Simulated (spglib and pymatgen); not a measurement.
## Ba₂Ge in Pnma

Space group Pnma (No. 62); a = 8.554 Å, b = 5.456 Å, c = 10.183 Å, α = β = γ = 90.00°

| atom | site | symmetry | x | y | z |
|---|---|---|---|---|---|
| Ba | 4c | .m. | 0.1461 | 0.2500 | 0.5835 |
| Ba | 4c | .m. | 0.0200 | 0.2500 | 0.1712 |
| Ge | 4c | .m. | 0.2492 | 0.2500 | 0.9002 |

Question: Expand the sites to the full conventional cell.

Answer: 12 atoms, in fractional coordinates:

| atom | x | y | z |
|---|---|---|---|
| Ba | 0.1461 | 0.2500 | 0.5835 |
| Ba | 0.3539 | 0.7500 | 0.0835 |
| Ba | 0.6461 | 0.2500 | 0.9165 |
| Ba | 0.8539 | 0.7500 | 0.4165 |
| Ba | 0.0200 | 0.2500 | 0.1712 |
| Ba | 0.4800 | 0.7500 | 0.6712 |
| Ba | 0.5200 | 0.2500 | 0.3288 |
| Ba | 0.9800 | 0.7500 | 0.8288 |
| Ge | 0.2492 | 0.2500 | 0.9002 |
| Ge | 0.2508 | 0.7500 | 0.4002 |
| Ge | 0.7492 | 0.2500 | 0.5998 |
| Ge | 0.7508 | 0.7500 | 0.0998 |

Structure: Materials Project mp-13922, relaxed with DFT. (spglib and pymatgen; tolerance 0.01 Å.)
